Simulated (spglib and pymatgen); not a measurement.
Simulated powder pattern, Cu Kα1, λ = 1.54056 Å (kinematic, ideal powder, no thermal factors, no anomalous dispersion; the 14 strongest lines at most, above 1 %, up to 2θ = 90°):

```json
[
 {"2θ (°)": "29.69", "I/Imax (%)": "52"},
 {"2θ (°)": "31.65", "I/Imax (%)": "99"},
 {"2θ (°)": "32.56", "I/Imax (%)": "46"},
 {"2θ (°)": "34.39", "I/Imax (%)": "58"},
 {"2θ (°)": "36.97", "I/Imax (%)": "100"},
 {"2θ (°)": "42.48", "I/Imax (%)": "74"},
 {"2θ (°)": "54.52", "I/Imax (%)": "43"},
 {"2θ (°)": "55.75", "I/Imax (%)": "29"},
 {"2θ (°)": "61.64", "I/Imax (%)": "24"},
 {"2θ (°)": "66.03", "I/Imax (%)": "21"},
 {"2θ (°)": "70.96", "I/Imax (%)": "19"},
 {"2θ (°)": "71.47", "I/Imax (%)": "19"},
 {"2θ (°)": "74.10", "I/Imax (%)": "26"},
 {"2θ (°)": "81.74", "I/Imax (%)": "23"}
]
```

Pick the candidate that matches the pattern.
(A) ErCuSb2, P4/nmm, origin choice 1 (No. 129), a = b = 4.2741 Å, c = 9.7710 Å, α = β = γ = 90.00°
(B) ErZrSb, I4/mmm (No. 139), a = b = 4.2523 Å, c = 16.4888 Å, α = β = γ = 90.00°
(C) TbZrSb, I4/mmm (No. 139), a = b = 4.2802 Å, c = 16.6702 Å, α = β = γ = 90.00°
(D) Er6FeSb2, P-62m (No. 189), a = b = 8.1163 Å, c = 4.1371 Å, α = β = 90.00°, γ = 120.00°

B, ErZrSb, I4/mmm (No. 139), a = b = 4.2523 Å, c = 16.4888 Å, α = β = γ = 90.00°

Other candidates: Er6FeSb2, DFT-relaxed, Materials Project mp-1206054; TbZrSb, DFT-relaxed, Materials Project mp-4075; ErCuSb2, DFT-relaxed, Materials Project mp-1079261.

The structure is the DFT-relaxed one (GGA, GGA+U or r2SCAN) of Materials Project entry mp-5848. Worked out with spglib and pymatgen to 0.01 Å.
